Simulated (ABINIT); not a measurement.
# Converging the plane-wave cutoff: BaF2 (I4mm, 3 atoms in the cell)

```
BaF2
1.0
    0.00000     3.09070     3.09070
    3.09070     0.00000     3.09070
    3.09070     3.09070     0.00000
Ba F
1 2
Cartesian
  0.00000   0.00000   0.05000
  1.54535   1.54535   1.54535
  4.63605   4.63605   4.63605
```

Method of the run: PBE, PAW (JTH v2.0 PBE PAW) (plane waves; ABINIT 10.0.3).

Base settings: pseudos = [Ba.GGA_PBE-JTH.xml, F.GGA_PBE-JTH.xml]; ecut = 24 Ha; pawecutdg = 48 Ha; pawxcdev = 0; ixc = 11; occopt = 3; tsmear = 0.01 eV; ngkpt = 3 3 3; nshiftk = 1; shiftk = 0 0 0.

Moved along: pawecutdg.

The second cell is the first with its lattice scaled by 0.98.

The mesh stays at the base's, so the ladder's end is converged at best in this setting alone.

Only quantities that move along the ladder and can be compared are tabulated.

The count of work is k-points × plane waves × bands × iterations; it is no time. 

The starting cell has typed, rounded lattice constants, without a prior relaxation at this level. Its lattice was rescaled by up to half a per cent. One atom was moved a little off its site on purpose.

```csv
ecut,free energy less the last step's (meV/atom),energy of the compressed cell less the first (meV/atom),pressure (GPa),largest difference of a force vector from the last step's (eV/Å),gap on the mesh (eV),count of work / last
8.2 Ha,12052.38,79.43,-251.46,0.012,6.415,0.056
9.4 Ha,6709.25,196.44,-166.42,0.007,6.303,0.070
11 Ha,2901.56,164.36,-88.16,0.017,6.745,0.088
12 Ha,1767.72,20.88,-59.28,0.002,6.766,0.100
13 Ha,1026.76,25.35,-37.58,0.002,6.832,0.11
14 Ha,590.28,1.78,-22.99,0.003,6.849,0.13
16 Ha,177.09,38.70,-6.09,0.000,6.870,0.15
19 Ha,46.01,36.91,1.80,0.005,6.884,0.20
21 Ha,37.43,36.77,2.84,0.001,6.885,0.23
24 Ha,34.19,36.97,2.64,0.002,6.884,0.28
26 Ha,28.65,36.92,2.43,0.002,6.884,0.32
28 Ha,21.34,36.86,2.31,0.001,6.886,0.35
32 Ha,8.48,36.73,2.49,0.002,6.887,0.43
35 Ha,3.65,36.65,2.70,0.002,6.887,0.49
41 Ha,1.38,36.65,2.87,0.002,6.887,0.63
47 Ha,1.08,36.66,2.85,0.002,6.887,0.83
56 Ha,0.00,36.66,2.86,0.000,6.887,1.0
```

Coarsest ecut that holds the gap on the mesh within 0.02 eV of the last step, with all finer ones: 16 Ha, at 0.15 of the last step's count of work; the step before is off by 0.038 eV.

Coarsest ecut that holds the forces within 0.005 eV/Å of the last step, with all finer ones: 12 Ha, at 0.100 of the last step's count of work; the step before is off by 0.017 eV/Å.

Coarsest ecut that holds the energy of the compressed cell less the first within 0.5 meV/atom of the last step, with all finer ones: 19 Ha, at 0.20 of the last step's count of work; the step before is off by 2.0 meV/atom.

At the lowest cutoff the pressure lies 254 GPa under the last step's, the usual sign of Pulay stress in an incomplete plane-wave basis.
